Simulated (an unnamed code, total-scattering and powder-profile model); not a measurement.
# Two scans of Sn₄B₂CN

Space group P-3m1 (no. 164), a = 3.4084 Å, c = 11.9770 Å.

```csv
site,atom,x,y,z
2d,Sn,2/3,1/3,0.1164
2d,Sn,1/3,2/3,0.6224
1b,N,0,0,1/2
1a,C,0,0,0
2d,B,1/3,2/3,0.2515
```

The structure is made up (other elements in a known structure type) and was relaxed with DFT (PBE) in that symmetry; it need not be stable.

Simulated profile: kinematic lines, pseudo-Voigt shape with a Gaussian part from the instrument and a Lorentzian part 0.9λ/(D cos θ) + 4ε tan θ from the sample; no absorption or asymmetry.

Set-up: X-rays of λ = 0.4138 Å; 2° to 19° in steps of 0.003°; instrument width H² = U tan²θ + V tan θ + W with U = 0.0011, V = -0.000192, W = 8.38e-05 deg²; strongest peak 3000 counts, Poisson noise, background 0.5 % of it at low angle.

Reference scan (large, strain-free, randomly oriented crystallites), peaks as picked:

```tsv
2θ (°)	height	FWHM (°)
3.960	2.1	0.011
7.925	47.0	0.010
8.039	37.8	0.010
8.280	100.0	0.010
10.002	95.1	0.010
11.297	39.1	0.010
12.774	26.5	0.010
13.947	43.9	0.010
14.377	1.9	0.010
15.888	8.5	0.010
16.061	41.7	0.015
16.118	5.2	0.010
16.240	14.4	0.010
17.191	18.4	0.010
17.829	7.2	0.010
17.984	8.4	0.010
18.372	1.3	0.011
18.955	6.8	0.010
```

Second sample, same set-up:

```
2θ (°)  height  FWHM (°)
 4.032     2.3     0.012
 7.996    44.8     0.010
 8.110    36.4     0.010
 8.351   100.0     0.010
10.073    94.7     0.010
11.368    37.6     0.010
11.971     0.8     0.011
12.845    25.6     0.010
14.018    40.2     0.010
14.446     1.9     0.010
15.958     7.9     0.010
16.132    39.7     0.016
16.188     4.9     0.010
16.311    13.5     0.010
17.262    16.1     0.010
17.900     7.0     0.010
18.054     8.8     0.010
18.441     0.9     0.012
```

Picked widths are read at half the prominence, so those of peaks with close neighbours or at the end of the range are artefacts.

**Question.** What is different about the second sample, and by how much?

Widths and heights agree; positions don't:

| hkl | 2θ ref (°) | shift (°) | shift / cos θ |
| --- | --- | --- | --- |
| 002 | 3.960 | 0.071 | 0.072 |
| 004 | 7.925 | 0.071 | 0.072 |
| 100 | 8.039 | 0.072 | 0.072 |
| 101 | 8.280 | 0.071 | 0.072 |
| 103 | 10.002 | 0.071 | 0.072 |
| 104 | 11.297 | 0.071 | 0.072 |
| 105 | 12.774 | 0.071 | 0.072 |
| 110 | 13.947 | 0.071 | 0.072 |
| 008 | 15.888 | 0.070 | 0.071 |
| 200 | 16.118 | 0.070 | 0.071 |
| 201 | 16.240 | 0.071 | 0.071 |
| 203 | 17.191 | 0.071 | 0.072 |
| 108 | 17.829 | 0.071 | 0.072 |
| 204 | 17.984 | 0.070 | 0.071 |

A zero error is the same at all angles, a displaced sample goes as −2s cos θ/R and a changed cell grows as tan θ. Over this short range cos θ hardly changes, so a zero error and a displacement look alike.

The simulation used sample displaced by -0.15 mm (radius 240 mm).

Cost of the run (unnamed code, cell relaxation, PBE, Sn4B2CN, 8 atoms, k-mesh 10×10×2, cutoff 420 eV): 29 s of wall time on 4 threads of Intel Xeon Platinum 8559C (Emerald Rapids), shared host.

[Logs are printed without paths, hosts, clocks, repeated set-up lines and the standing remarks that a program may print on its own settings, such as how far it seeks lower states.]

[A formula made up here can match a known compound.]
